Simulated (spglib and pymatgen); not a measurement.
Total pair distribution g(r) of the ideal crystal, all pairs weighted alike, broadened by a Gaussian of σ = 0.08 Å:

(r (Å), g(r)): (1.6, 0.00); (1.7, 0.07); (1.8, 1.11); (1.9, 3.77); (2.0, 3.17); (2.1, 1.08); (2.2, 0.27); (2.3, 0.03); (2.4, 0.08); (2.5, 0.45); (2.6, 0.88); (2.7, 0.76); (2.8, 1.28); (2.9, 1.72); (3.0, 1.07); (3.1, 0.74); (3.2, 0.90); (3.3, 1.54); (3.4, 2.29); (3.5, 1.76); (3.6, 1.40); (3.7, 0.95); (3.8, 0.50); (3.9, 0.33); (4.0, 0.08); (4.1, 0.06); (4.2, 0.35); (4.3, 0.84); (4.4, 1.09); (4.5, 1.25); (4.6, 1.21); (4.7, 1.47); (4.8, 1.22); (4.9, 1.03); (5.0, 1.62); (5.1, 1.83); (5.2, 1.27); (5.3, 0.83); (5.4, 0.57); (5.5, 0.37); (5.6, 0.28); (5.7, 0.58); (5.8, 1.08); (5.9, 1.17); (6.0, 0.96)

Q: To which candidate does the pair distribution belong?
A. Mg3MnNi3O8, R-3m, hexagonal axes (No. 166), a = b = 5.9947 Å, c = 14.5131 Å, α = β = 90.00°, γ = 120.00°
B. LiMnNiO4, Imma (No. 74), a = 5.7392 Å, b = 5.7528 Å, c = 8.4705 Å, α = β = γ = 90.00°
C. LiLa4NiO8, Cmmm (No. 65), a = 5.3491 Å, b = 12.8675 Å, c = 5.3544 Å, α = β = γ = 90.00°

A: B, LiMnNiO4, Imma (No. 74), a = 5.7392 Å, b = 5.7528 Å, c = 8.4705 Å, α = β = γ = 90.00°

Other candidates: LiLa4NiO8, DFT-relaxed, Materials Project mp-19445; Mg3MnNi3O8, DFT-relaxed, Materials Project mp-1222170.

Structure: Materials Project mp-756366, relaxed with DFT. Analysis: spglib and pymatgen, 0.01 Å.
